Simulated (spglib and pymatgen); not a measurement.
## Cs$_{2}$LiDyCl$_{6}$ structure problem

A powder of Cs2LiDyCl6 is cubic.

Simulated powder pattern, Co Kα, λ = 1.79026 Å (kinematic, ideal powder, no thermal factors, no anomalous dispersion; the 18 strongest lines at most, above 1 %, up to 2θ = 90°):

```
2θ (°)  I/Imax (%)
------  ----------
16.79           41
27.58          100
32.46           26
33.95           32
39.40           67
43.11           12
48.77           46
51.94           10
56.95           44
59.81         10.0
64.42           21
67.10          3.5
67.98           11
71.45           15
74.01          5.4
78.20           24
80.68          6.4
84.79          7.4
```

**Question.** Index the lines and give the lattice centring and cell parameters.

**Answer.** With 1/d² = (h² + k² + l²)/a², the values of sin²θ stand in the ratios 3 : 8 : 11 : 12 : 16 : 19 : 24 : 27 : 32 : 35 : 40 : 43 : 44 : 48 : 51 : 56 : 59 : 64. Centring F, a = b = c = 10.6211 Å, α = β = γ = 90.00°. Lines: 16.79° (111), 27.58° (220), 32.46° (311), 33.95° (222), 39.40° (400), 43.11° (331), 48.77° (422), 51.94° (511)+(333), 56.95° (440), 59.81° (531), 64.42° (620), 67.10° (533), 67.98° (622), 71.45° (444), 74.01° (551)+(711), 78.20° (642), 80.68° (731)+(553), 84.79° (800). The structure behind the pattern has space group Fm-3m (No. 225); the lines alone need not fix it.

Coordinates from mp-1113018 of the Materials Project (computed, not measured). (spglib and pymatgen; tolerance 0.01 Å.)
